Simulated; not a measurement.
**Bands, cutoff and cost in G0W0 for MoSeS (layered bulk) (P6_3mc)**

Wanted: a G0W0 gap for MoSeS (layered bulk) (P6_3mc) that is converged in bands and cutoff, or an estimate of the limit.

Program: an electronic-structure code. Level of theory: G0W0 on PBE, plane waves, PAW; PAW set soft_1. Results are calculated unless marked as measured.

The structure was built from a prototype and need not be the compound's stable phase.

### 1. The structure

It takes space group P6_3mc (No. 186, hexagonal). Conventional cell: a = 3.212 Å, b = 3.212 Å, c = 12.378 Å, α = 90.00°, β = 90.00°, γ = 120.00°. Nearest to Mo lie 3 S at 2.40 Å and 3 Se at 2.52 Å. Nearest to S lie 3 Mo at 2.40 Å. Nearest to Se lie 3 Mo at 2.52 Å. Farther neighbours and most contacts between anions are not listed.

The structure was relaxed with PBE-D3(BJ). The runs that relaxed it are not among those shown.

### 2. 116 empty bands, screening to 60 eV

G0W0 replaces the xc potential by the self-energy, built once from these orbitals. Only a window of levels is corrected, while the sums run over the empty bands that the input names. This step takes PAW set soft_1 files.

Contents of input.yaml:

```yaml
crystal:
  lattice:
    - [3.2117081741, 0.0, 0.0]
    - [-1.605854087, 2.7814208683, 0.0]
    - [0.0, 0.0, 12.3783241686]
  atoms:
    - { symbol: Mo, position: [0.3333333333, 0.6666666667, 0.254899599] }
    - { symbol: S, position: [0.6666666667, 0.3333333333, 0.3784740593] }
    - { symbol: Se, position: [0.6666666667, 0.3333333333, 0.1166263416] }
    - { symbol: Mo, position: [0.6666666667, 0.3333333333, 0.754899599] }
    - { symbol: S, position: [0.3333333333, 0.6666666667, 0.8784740593] }
    - { symbol: Se, position: [0.3333333333, 0.6666666667, 0.6166263416] }
kpoints:
  mp_grid: { grid: [9, 9, 2] }
hamiltonian:
  xc: pbe
  pseudopotentials: { kind: paw, paw: { folder: soft_1 } }
scf:
  occupations: { method: fixed }
gw:
  n_empty_bands: 116
  ecut_chi: 60
  qp_bands: [v2, c2]
  qp_kpoints: band_edges
  screening: { model: contour_deformation }
```

Started as:

```bash
$ dft run input.yaml --threads 3 --pin off --max-ram 92160MiB --backend cuda --events-out ev --progress --plain --runs-dir out --devices 1 --max-vram 13GiB
```

Numbers of over 12 decimals in the logs are rounded to 6 here.

The log of the run:

```text
GPUs: using 1 of 1 available (devices: 1).
Engine: dft, x86_64-unknown-linux-gnu
Pseudopotentials: kind: paw
Pseudopotential: Mo, paw, valence charge 14, recommended cutoff 420 eV (normal), soft_1/Mo.paw
Pseudopotential: S, paw, valence charge 6, recommended cutoff 420 eV (normal), soft_1/S.paw
Pseudopotential: Se, paw, valence charge 16, recommended cutoff 420 eV (normal), soft_1/Se.paw
Functional definition: PBE
  parameter kappa = 0.804
  parameter beta = 0.066725
  exchange = pbe_x(kappa = kappa, mu = beta*pi^2/3)
  correlation = pbe_c(beta = beta)
device memory: the entry about to start is reckoned to put 1.7 GiB on a device that reports 25.3 GiB free (of which the cap on the GPU budget leaves the run 13.0 GiB)
GPU FFT provider: cuFFT
GPU libraries: cuBLAS 13.8.2, cuFFT 12.4.0, cuSOLVER 12.3.4
Crystal: 6 atoms, lattice volume = 110.577 Å³
Basis set: ecut = 420 eV, 2225 PW (Γ)
Bands: 44, of which v1, the nominal top of the filled ones, is band 36 counted from 1 (35 counted from 0)
Symmetry: 12 space group operations
Space group: P63mc (ITA 186), of the structure as read, at distance tolerance 4.8e-5 Å
k-points: 24 of 162
Non-local potential: Mo, projectors of the file, l = 0: 3, l = 1: 2, l = 2: 2, l = 3: 1
Non-local potential: S, projectors of the file, l = 0: 2, l = 1: 2, l = 2: 1
Non-local potential: Se, projectors of the file, l = 0: 2, l = 1: 2, l = 2: 3, l = 3: 1
PAW form: soft (Blöchl's): semilocal exchange-correlation on the pseudo side does not see the compensation charge
PAW one-centre angular grid: Mo, 590 points (default); XC on 64 Gauss nodes
PAW one-centre angular grid: S, 110 points (default); XC on 64 Gauss nodes
PAW one-centre angular grid: Se, 590 points (default); XC on 64 Gauss nodes
Initial density: superposition of atomic densities (chi_scale 0.1, normalization cell, long waves kept (reshape's long-wave potential 0.07 eV rms))
Initial wavefunctions: pseudopotential atomic-orbital guess
GPU buffer pool allocated for 51840 grid points (all kernels)
GPU transforms: local potential and band sums: pruned to the plane-wave sphere, on 24×24×90
Functional: x = pbe(κ = 0.804, μ = 0.219515), c = pbe(β = 0.066725)
SCF iter   1: F=—  HF=-22660.506283 eV  |F-HF|=—  |Δ(HF+E_count)|=         —  Δρ=5.07e-2  dr2=5.51e0  ethr=3.10e-3  ⟨swp⟩=4.9  Hψ=3647  notcnv=0  defer=114
preconditioner: auto → Resta (q_TF=auto, 2.540 Å⁻¹)  ε∞=7.6  [insulator: Δε(μ)=0.732 eV  Ē_g=8.255 eV  n_scr=40 (ndim 8)  ℏωp=21.2 eV  f_vac=0.004  ε∞_Penn≈7.6]
SCF iter   2: F=—  HF=-22659.368691 eV  |F-HF|=—  |Δ(HF+E_count)|=    1.14e0  Δρ=2.67e-2  dr2=1.72e0  ethr=3.10e-3  ⟨swp⟩=2.0  Hψ=1617  notcnv=0  defer=82
SCF iter   3: F=—  HF=-22658.970935 eV  |F-HF|=—  |Δ(HF+E_count)|=   3.98e-1  Δρ=1.11e-2  dr2=2.09e-1  ethr=2.39e-3  ⟨swp⟩=2.2  Hψ=1473  notcnv=0  defer=98
SCF iter   4: F=—  HF=-22658.941683 eV  |F-HF|=—  |Δ(HF+E_count)|=   2.93e-2  Δρ=3.91e-3  dr2=4.04e-2  ethr=2.90e-4  ⟨swp⟩=2.6  Hψ=1650  notcnv=0  defer=133
SCF iter   5: F=—  HF=-22658.939542 eV  |F-HF|=—  |Δ(HF+E_count)|=   2.14e-3  Δρ=1.43e-3  dr2=4.27e-3  ethr=5.60e-5  ⟨swp⟩=2.1  Hψ=1372  notcnv=0  defer=142
SCF iter   6: F=—  HF=-22658.939992 eV  |F-HF|=—  |Δ(HF+E_count)|=   4.51e-4  Δρ=5.78e-4  dr2=7.19e-4  ethr=5.94e-6  ⟨swp⟩=2.0  Hψ=1876  notcnv=0  defer=144
SCF iter   7: F=—  HF=-22658.940430 eV  |F-HF|=—  |Δ(HF+E_count)|=   4.37e-4  Δρ=2.01e-4  dr2=4.79e-5  ethr=9.99e-7  ⟨swp⟩=2.0  Hψ=1849  notcnv=0  defer=139
SCF iter   8: F=—  HF=-22658.940512 eV  |F-HF|=—  |Δ(HF+E_count)|=   8.29e-5  Δρ=5.01e-5  dr2=2.48e-6  ethr=6.66e-8  ⟨swp⟩=2.1  Hψ=1865  notcnv=0  defer=61
SCF iter   9: F=—  HF=-22658.940519 eV  |F-HF|=—  |Δ(HF+E_count)|=   6.86e-6  Δρ=1.19e-5  dr2=1.59e-7  ethr=3.45e-9  ⟨swp⟩=2.4  Hψ=1469  notcnv=0  defer=66
SCF iter  10: F=-22658.940520 eV  HF=-22658.940520 eV  |F-HF|=7.13e-9  |Δ(HF+E_count)|=   4.23e-7  Δρ=3.64e-6  dr2=1.07e-8  ethr=1.39e-10  ⟨swp⟩=10.1  Hψ=3973  notcnv=0
SCF 1 converged in 10 iterations: F = -22658.940520 eV  dr2 = 1.07e-8
  greatest PAW one-centre occupation: 1.000 electrons in one spin orbital (limit 2), on the Se atom at site 2 (counted from 0), in its partial waves of l = 2
device memory: the entry about to start is reckoned to put 1.7 GiB (of the 1.9 GiB reckoned in all, the device holds 0.2 GiB already) on a device that reports 25.0 GiB free (of which the cap on the GPU budget leaves the run 12.9 GiB)
NSCF: frozen V_eff on 24 k-points, pencils in batches of 32, up to order 176
the band table was solved once the SCF had ended and its energy, with any forces and stress, was formed, with the checks that follow a solve (4229 applications of the Hamiltonian). They found nothing against the state; the energy, forces and stress were not computed again (output.eigenvalues in the input reference)
device memory: the entry about to start is reckoned to put 4.3 GiB on a device that reports 21.7 GiB free (of which the cap on the GPU budget leaves the run 13.0 GiB)
NSCF: frozen V_eff on 24 k-points
G₀W₀ screening: q 1/24
[... further progress lines ...]
device memory: the entry about to start is reckoned to put 0.6 GiB on a device that reports 19.3 GiB free (of which the cap on the GPU budget leaves the run 13.0 GiB)
NSCF: frozen V_eff on 1 k-points
device memory: the entry about to start is reckoned to put 0.7 GiB on a device that reports 19.3 GiB free (of which the cap on the GPU budget leaves the run 13.0 GiB)
NSCF: frozen V_eff on 1 k-points
SCF converged after 10 iterations
Free energy (F): -22658.940520 eV
Harris-Foulkes:  -22658.940520 eV  (|F-HF|=7.13e-9)
Internal energy: -22658.940520 eV  (E = F + TS)
E sigma→0 (E₀):  -22658.940520 eV
Fermi energy:    12.149083 eV
--- Per-component energies (eV) ---
  E_band       = -959.845247
  E_kinetic    = 1280.898175
  E_local      = -8706.038426  (includes V_loc(G=0)·N_el)
  E_nonlocal   = -343.075275
  E_hartree    = 4155.572152
  E_xc         = -702.714641
  E_vxc        = -788.759248  (∫ρ·V_xc dr)
  E_paw        = -11900.411559  (= ΣΔE_a)
  E_vpaw       = -714.016310  (= ΣTr[D̂ρ^β])
  E_aug_tail   = -0.000637  (compensation charges beyond the density's cutoff)
  E_ewald      = -6443.170308
  E_smearing   = -0.000000  (= −TS)
  E_closure    = 0.000000  (closes the sum)
  Σ components = -22658.940520   (vs F -22658.940520, Δ=0.00e0)
--- Band table (eV; the first three rows and the last of 24) ---
  k-point 0: bands = [... 32 lower, 10.4195, 10.6528, 11.4500, 12.1491, 14.3586, 14.3586, 14.3694, 14.3694, ... 4 higher]
  k-point 1: bands = [... 32 lower, 10.3901, 10.3901, 11.9534, 11.9534, 14.3592, 14.3592, 14.3592, 14.3592, ... 4 higher]
  k-point 2: bands = [... 32 lower, 10.3609, 10.7639, 11.4779, 11.7851, 14.0886, 14.1638, 14.2678, 14.2825, ... 4 higher]
  k-point 23: bands = [... 32 lower, 9.3237, 9.3237, 11.4973, 11.4973, 13.2146, 13.2146, 14.2441, 14.2441, ... 4 higher]
--- G₀W₀: contour deformation, 7 samples at zero and on the imaginary axis and 2 off it, 162 q-points, 116 empty bands' worth ---
  eigenvalues of the whole cell's RPA ε∞ on this k-mesh (on a slab, of 1 + 4πα/V) = 7.9724, 16.3858, 16.3858; static W/v taken at q = 0 is 0.075660
  gw.qp_kpoints: band_edges: 17 of 24 stored k-points solved, in 1 pass; an edge of the gap read off the rows below is read off those points alone
    valence top: of the k-points left out ik 16 came nearest to being solved in a further pass, in band 36 (counted from 1, as in the quasiparticle table): it holds the edge there only if its correction is more favourable than any solved in that band by at least 0.843 eV; those differ by 0.323 eV
    conduction bottom: of the k-points left out ik 15 came nearest to being solved in a further pass, in band 37 (counted from 1, as in the quasiparticle table): it holds the edge there only if its correction is more favourable than any solved in that band by at least 0.606 eV; those differ by 0.264 eV
    ik  band        ε_KS         Σx   Σc(E_QP)       V_xc       Z   E_QP_lin       E_QP  E_QP is
     0    35     11.4500   -18.4061     1.8596   -16.6985  0.7553    11.6018    11.6021  root
     0    36     12.1491   -19.6595     0.8890   -19.2186  0.7474    12.5956    12.5972  root
     0    37     14.3586   -13.9177    -3.8628   -18.5520  0.7436    15.1442    15.1301  root
     0    38     14.3586   -13.9177    -3.8628   -18.5520  0.7436    15.1442    15.1301  root
     1    35     11.9534   -19.3257     1.1619   -18.5349  0.7499    12.3232    12.3245  root
     1    36     11.9534   -19.3257     1.1619   -18.5349  0.7499    12.3232    12.3245  root
     1    37     14.3592   -13.8821    -3.8633   -18.5080  0.7421    15.1360    15.1218  root
     1    38     14.3592   -13.8821    -3.8633   -18.5080  0.7421    15.1360    15.1218  root
     2    35     11.4779   -18.4862     1.9119   -16.7229  0.7571    11.6261    11.6264  root
     2    36     11.7851   -19.4807     1.0825   -18.8126  0.7467    12.1979    12.1996  root
     2    37     14.0886   -13.9125    -3.7447   -18.3810  0.7457    14.8251    14.8124  root
     2    38     14.1638   -13.8523    -3.7637   -18.3616  0.7521    14.9221    14.9093  root
     3    35     11.7063   -19.2679     1.3037   -18.3151  0.7490    12.0559    12.0572  root
     3    36     11.7063   -19.2679     1.3037   -18.3151  0.7490    12.0559    12.0572  root
     3    37     14.1381   -13.9439    -3.7957   -18.4956  0.7500    14.9070    14.8941  root
     3    38     14.1381   -13.9439    -3.7957   -18.4956  0.7500    14.9070    14.8941  root
     4    35     10.9481   -19.1170     1.5016   -17.9583  0.7387    11.2891    11.2910  root
     4    36     10.9981   -18.8532     1.8380   -17.2495  0.7441    11.2316    11.2325  root
     4    37     13.2800   -13.8094    -3.5493   -18.0530  0.7530    13.9826    13.9743  root
     4    38     13.8467   -14.3486    -3.6022   -18.6769  0.7422    14.5847    14.5727  root
     6    35     10.5728   -19.3585     2.0353   -17.5420  0.7476    10.7908    10.7917  root
     6    36     10.6682   -18.9152     1.6291   -17.5967  0.7365    10.9771    10.9789  root
     6    37     13.3580   -14.3757    -3.7977   -18.9298  0.7453    14.1255    14.1143  root
     6    38     13.6113   -15.3423    -3.8062   -19.9758  0.7381    14.4538    14.4386  root
[...]
22    35     11.4073   -18.7603     0.8419   -18.3292  0.7447    11.8164    11.8182  root
    22    36     11.6200   -19.2241     0.7477   -18.9391  0.7454    12.0808    12.0827  root
    22    37     13.2124   -16.1260    -3.5016   -20.4795  0.7401    14.0774    14.0644  root
    22    38     13.2124   -16.1260    -3.5016   -20.4795  0.7401    14.0774    14.0644  root
    23    35     11.4973   -18.9170     0.7888   -18.5604  0.7452    11.9277    11.9295  root
    23    36     11.4973   -18.9170     0.7888   -18.5604  0.7452    11.9277    11.9295  root
    23    37     13.2146   -16.1124    -3.5003   -20.4636  0.7402    14.0785    14.0655  root
    23    38     13.2146   -16.1124    -3.5003   -20.4636  0.7402    14.0785    14.0655  root
```

Wall time 60 s (1 × NVIDIA H100 80GB HBM3 (shared by 6 runs) with 3 threads of AMD EPYC 7R13 (Zen 3), shared host); peak memory 1.3 GiB; 1.7 min of CPU time.

The column dr2 measures how far the density is from self-consistency, as an energy; F and HF (Harris–Foulkes) agree once it is small.

This step gave:

```yaml
bands_summed: 152
rpa_eps_infinity_on_this_mesh_eigenvalues: 7.972, 16.39, 16.39
plane_waves_in_the_screening_matrix: 111
q_points_in_the_mesh: 162
g0w0_gap_on_the_mesh: 1.016 eV
k_of_the_valence_top: 0, 0, 0
k_of_the_conduction_bottom: 0.1111, 0.2222, 0
starting_gap_on_the_mesh: 0.7897 eV
z_at_the_valence_top: 0.7474
z_at_the_conduction_bottom: 0.7557
least_direct_g0w0_gap_on_the_computed_points: 1.982 eV
```

The gap on the mesh goes from 0.79 eV to 1.02 eV, a correction of +0.23 eV. Between the two edge states, bare exchange in place of the xc potential would open the gap by 4.51 eV, and correlation takes back 4.28 eV.

### 3. 461 empty bands, screening to 150 eV

Another rung: the empty bands reach about as high as the screening cutoff, so the two stay in balance.

Changes to input.yaml since step 2:

```diff
@@ -20,4 +20,4 @@
 gw:
-  n_empty_bands: 116
-  ecut_chi: 60
+  n_empty_bands: 461
+  ecut_chi: 150.0
   qp_bands: [v2, c2]
```

The log of the run:

```text
GPUs: using 1 of 1 available (devices: 1).
[...]
GPU FFT provider: cuFFT
GPU libraries: cuBLAS 13.8.2, cuFFT 12.4.0, cuSOLVER 12.3.4
Crystal: 6 atoms, lattice volume = 110.577 Å³
Basis set: ecut = 420 eV, 2225 PW (Γ)
Bands: 44, of which v1, the nominal top of the filled ones, is band 36 counted from 1 (35 counted from 0)
Symmetry: 12 space group operations
[...]
k-points: 24 of 162
[...]
GPU buffer pool allocated for 51840 grid points (all kernels)
[...]
SCF iter   1: F=—  HF=-22660.506283 eV  |F-HF|=—  |Δ(HF+E_count)|=         —  Δρ=5.07e-2  dr2=5.51e0  ethr=3.10e-3  ⟨swp⟩=4.9  Hψ=3647  notcnv=0  defer=114
[...]
SCF iter  10: F=-22658.940520 eV  HF=-22658.940520 eV  |F-HF|=7.13e-9  |Δ(HF+E_count)|=   4.23e-7  Δρ=3.64e-6  dr2=1.07e-8  ethr=1.39e-10  ⟨swp⟩=10.1  Hψ=3973  notcnv=0
SCF 1 converged in 10 iterations: F = -22658.940520 eV  dr2 = 1.07e-8
[...]
NSCF: frozen V_eff on 24 k-points, pencils in batches of 32, up to order 176
[...]
NSCF: frozen V_eff on 24 k-points
G₀W₀ screening: q 1/24
[... further progress lines ...]
[...]
SCF converged after 10 iterations
Free energy (F): -22658.940520 eV
[...]
Internal energy: -22658.940520 eV  (E = F + TS)
E sigma→0 (E₀):  -22658.940520 eV
Fermi energy:    12.149083 eV
[...]
--- Band table (eV; the first three rows and the last of 24) ---
  k-point 0: bands = [... 32 lower, 10.4195, 10.6528, 11.4500, 12.1491, 14.3586, 14.3586, 14.3694, 14.3694, ... 4 higher]
  k-point 1: bands = [... 32 lower, 10.3901, 10.3901, 11.9534, 11.9534, 14.3592, 14.3592, 14.3592, 14.3592, ... 4 higher]
  k-point 2: bands = [... 32 lower, 10.3609, 10.7639, 11.4779, 11.7851, 14.0886, 14.1638, 14.2678, 14.2825, ... 4 higher]
  k-point 23: bands = [... 32 lower, 9.3237, 9.3237, 11.4973, 11.4973, 13.2146, 13.2146, 14.2441, 14.2441, ... 4 higher]
[...]
bands read: the sum over 497 bands ends inside a degenerate multiplet in 13 slots, whose members it reads at an even weight; the widest, k=1: bands 495 to 498 (counted from 1) at 3/4 each
[...]
0    35     11.4500   -18.4061     1.3568   -16.6985  0.7485    11.0974    11.0993  root
     0    36     12.1491   -19.6595     0.3644   -19.2186  0.7384    12.0725    12.0726  root
     0    37     14.3586   -13.9177    -4.3626   -18.5520  0.7363    14.6318    14.6303  root
     0    38     14.3586   -13.9177    -4.3626   -18.5520  0.7363    14.6318    14.6303  root
     1    35     11.9534   -19.3257     0.6446   -18.5349  0.7415    11.8070    11.8072  root
     1    36     11.9534   -19.3257     0.6446   -18.5349  0.7415    11.8070    11.8072  root
     1    37     14.3592   -13.8821    -4.3617   -18.5080  0.7347    14.6250    14.6235  root
     1    38     14.3592   -13.8821    -4.3617   -18.5080  0.7347    14.6250    14.6235  root
[...]
23    35     11.4973   -18.9170     0.3248   -18.5604  0.7379    11.4656    11.4656  root
    23    36     11.4973   -18.9170     0.3248   -18.5604  0.7379    11.4656    11.4656  root
    23    37     13.2146   -16.1124    -3.9910   -20.4636  0.7299    13.5769    13.5749  root
    23    38     13.2146   -16.1124    -3.9910   -20.4636  0.7299    13.5769    13.5749  root
```

Wall time 2.8 min (1 × NVIDIA H100 80GB HBM3 (shared by 6 runs) with 3 threads); peak memory 2.6 GiB; 5.1 min of CPU time.

Numbers from this step:

| Quantity | Value |
| --- | --- |
| bands summed | 497 |
| RPA ε∞ on this mesh (eigenvalues) | 7.893, 15.78, 15.78 |
| plane waves in the screening matrix | 463 |
| q-points in the mesh | 162 |
| G0W0 gap on the mesh | 1.100 eV |
| k of the valence top | 0, 0, 0 |
| k of the conduction bottom | 0.1111, 0.2222, 0 |
| starting gap on the mesh | 0.7897 eV |
| Z at the valence top | 0.7384 |
| Z at the conduction bottom | 0.7483 |
| least direct G0W0 gap on the computed points | 1.973 eV |

Against the run with 9×9×2 mesh, 116 empty bands, screening to 60 eV, PAW set soft_1 files, the gap moves by +0.08 eV.

### 4. The runs together

Times are wall times on 1 × NVIDIA H100 80GB HBM3 (shared by 6 runs) with 3 threads of AMD EPYC 7R13 (Zen 3), shared host, good to a factor of about two.

| mesh | files | frequency | bands summed | cutoff (eV) | start (eV) | G0W0 (eV) | time | host memory (GiB) |
| --- | --- | --- | --- | --- | --- | --- | --- | --- |
| 9×9×2 | PAW set soft_1 | contour deformation | 152 | 60 | 0.790 | 1.016 | 60 s | 1.3 |
| 9×9×2 | PAW set soft_1 | contour deformation | 497 | 150 | 0.790 | 1.100 | 2.8 min | 2.6 |

The parts of the quasiparticle energy at the two band edges (eV; QP = start + Σx + Σc − Vxc):

| run | edge | start | Σx | Σc | Vxc | Z | QP |
| --- | --- | --- | --- | --- | --- | --- | --- |
| 152 bands | valence top | 12.15 | -19.66 | 0.89 | -19.22 | 0.75 | 12.60 |
| 152 bands | conduction bottom | 12.94 | -13.74 | -3.40 | -17.81 | 0.76 | 13.61 |
| 497 bands | valence top | 12.15 | -19.66 | 0.36 | -19.22 | 0.74 | 12.07 |
| 497 bands | conduction bottom | 12.94 | -13.74 | -3.84 | -17.81 | 0.75 | 13.17 |

### 5. Results

| Property | Result |
| --- | --- |
| 152 bands, 60 eV | 1.016 eV |
| 497 bands, 150 eV | 1.100 eV |
| estimated limit in bands and cutoff | 1.14 eV |
| mesh and start | 9×9×2, PBE |

A line in one over the bands through the two rungs gives 1.14 eV, +0.04 eV from the top rung; with two points alone it is an unchecked estimate. The rungs stand 0.12 eV (152 bands) and 0.04 eV (497 bands) from it. From 152 to 497 bands the gap moves by +0.08 eV while the time grows 2.9-fold. Σc changes by −0.52 eV at the valence top and −0.44 eV at the conduction bottom, so the levels themselves move more than the gap between them. The 9×9×2 mesh misses a band edge: over a band path and the mesh of a run apart the PBE gap is 0.71 eV, so the G0W0 gap over the zone may lie about 0.08 eV below its value on the mesh. The many-body steps are scalar-relativistic: spin-orbit coupling is not in them.

[Paths, hosts, dates, memory and timing lines, banners, echoed tables and standing remarks are left out of the program output.]

[Logs are printed without paths, hosts, clocks, repeated set-up lines and the standing remarks that a program may print on its own settings, such as how far it seeks lower states.]

[Runs of the session that timed out or met a known fault of the program may be left out.]

[Cells called generated may have been cut or substituted from an entry of the Crystallography Open Database or the Materials Project.]

[Hosts, paths, dates, database ids (printed as entryN), source tags and the programs' standing remarks are cut or masked in the printed files.]
